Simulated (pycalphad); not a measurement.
CALPHAD calculation (pycalphad, COST 507 light-alloy database (1999)), 1 atm. The database dates from 1999; later assessments differ in places, in temperatures and in the compounds included. Amounts are mole fractions of atoms.

Q: Give the equilibrium state of Fe-75.9Mn (at.%) at 1525 K.

A: 
```
T = 1525.00 K, P = 101325 Pa, N = 1 mol of atoms
G = -95843 J/mol, H = 61348 J/mol, S = 103.08 J/(mol K)  (SER reference)
chemical potentials (J/mol): Fe -100672, Mn -94309
phase             fraction      x(Fe)      x(Mn)
LIQUID              0.9789     0.2404     0.7596
FCC_A1              0.0211     0.2666     0.7334
```

FCC_A1 is fcc.
